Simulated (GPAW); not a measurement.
Whose spectrum is this?

Method: GPAW, PBE, RPA, without spin-orbit coupling, line width 0.1 eV (Lorentzian); metals get a typed carrier damping. The response is along the first axis of the cell.

```
E (eV)  Im ε
  0.00  0.00
  0.25  0.00
  0.50  0.01
  0.75  0.01
  1.00  0.02
  1.25  0.03
  1.50  0.04
  1.75  0.06
  2.00  0.15
  2.25  0.35
  2.50  0.85
  2.75  0.65
  3.00  0.90
  3.25  0.90
  3.50  0.75
  3.75  0.90
  4.00  1.26
  4.25  0.88
  4.50  1.74
  4.75  1.56
  5.00  1.71
  5.25  2.37
  5.50  1.95
  5.75  2.50
  6.00  2.90
  6.25  3.87
  6.50  4.23
  6.75  4.58
  7.00  4.09
  7.25  4.53
  7.50  5.73
  7.75  5.79
  8.00  5.66
  8.25  3.56
  8.50  4.57
  8.75  3.79
  9.00  3.56
  9.25  3.45
  9.50  2.98
  9.75  2.50
 10.00  2.26
```

Problem. Which of these systems gave the spectrum?
A. BaO (Fm-3m)
B. BaTe (Fm-3m)
C. PbO (P4/nmm)
D. KTaO3 (Pm-3m)

Solution. A. BaO (Fm-3m): ε∞ = 4.07 along the first axis, strongest peak along the first axis at 7.60 eV. The others: KTaO3 (Pm-3m), ε∞ = 4.69 along the first axis, strongest peak along the first axis at 5.11 eV; BaTe (Fm-3m), ε∞ = 5.98 along the first axis, strongest peak along the first axis at 5.34 eV; PbO (P4/nmm), ε∞ = 6.52 along the first axis, strongest peak along the first axis at 4.03 eV.

Wall times in the study that this comes from, which may hold more runs than are used here (GPAW, PBE, cutoff 500 eV), on shared hosts:

| run | formula | atoms | k-mesh | local-field cutoff | hardware | wall time |
| --- | --- | --- | --- | --- | --- | --- |
| SCF | BaO | 2 | 7×7×7 | – | 1 thread of Arm Neoverse V2 | 5.2 s |
| states at fixed density | BaO | 2 | 11×11×11 | – | 1 thread of Arm Neoverse V2 | 40 s |
| dielectric function | BaO | 2 | 11×11×11 | 60 eV | 1 thread of Arm Neoverse V2 | 7.2 s |
| SCF | KTaO3 | 5 | 6×6×6 | – | 1 thread of Arm Neoverse V2 | 16 s |
| states at fixed density | KTaO3 | 5 | 8×8×8 | – | 1 thread of Arm Neoverse V2 | 50 s |
| dielectric function | KTaO3 | 5 | 8×8×8 | 60 eV | 1 thread of Arm Neoverse V2 | 11 s |
| SCF | BaTe | 2 | 6×6×6 | – | 1 thread of Intel Xeon 6975P-C (Granite Rapids) | 4.8 s |
| states at fixed density | BaTe | 2 | 8×8×8 | – | 1 thread of Intel Xeon 6975P-C (Granite Rapids) | 50 s |
| dielectric function | BaTe | 2 | 8×8×8 | 50 eV | 1 thread of Intel Xeon 6975P-C (Granite Rapids) | 8.7 s |
| SCF | PbO | 4 | 6×6×5 | – | 1 thread of Arm Neoverse V2 | 26 s |
| states at fixed density | PbO | 4 | 8×8×6 | – | 1 thread of Arm Neoverse V2 | 2.8 min |
| dielectric function | PbO | 4 | 8×8×6 | 60 eV | 1 thread of Arm Neoverse V2 | 25 s |

Each time is that of one step. Some steps read the files of earlier runs, which need not all be listed here.

[Logs are printed without paths, hosts, clocks, repeated set-up lines and the standing remarks that a program may print on its own settings, such as how far it seeks lower states.]
